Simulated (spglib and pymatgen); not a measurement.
## BaScO3 in Pm-3m

```cif
data_BaO3Sc
_chemical_formula_sum 'Ba1 Sc1 O3'
_space_group_name_H-M_alt 'Pm-3m'
_space_group_IT_number 221
_space_group_name_Hall '-P 4 2 3'
_cell_length_a 4.21970
_cell_length_b 4.21970
_cell_length_c 4.21970
_cell_angle_alpha 90.000
_cell_angle_beta 90.000
_cell_angle_gamma 90.000
loop_
_atom_site_label
_atom_site_type_symbol
_atom_site_symmetry_multiplicity
_atom_site_Wyckoff_symbol
_atom_site_fract_x
_atom_site_fract_y
_atom_site_fract_z
_atom_site_occupancy
Ba1 Ba 1 a 0.00000 0.00000 0.00000 1
Sc1 Sc 1 b 0.50000 0.50000 0.50000 1
O1 O 3 c 0.00000 0.50000 0.50000 1
```

Task: Do the factor-group analysis of the Γ-point phonons.

Result: Point group m-3m, 5 atoms in the primitive cell, 15 modes. Γ = 4T1u + T2u. Acoustic: T1u. IR active: 3T1u. Raman active: none. Silent: T2u. (Labels as in phonopy's character tables, standard setting.)

Structure: Materials Project mp-1183289, relaxed with DFT. By spglib and pymatgen, symprec 0.01 Å.
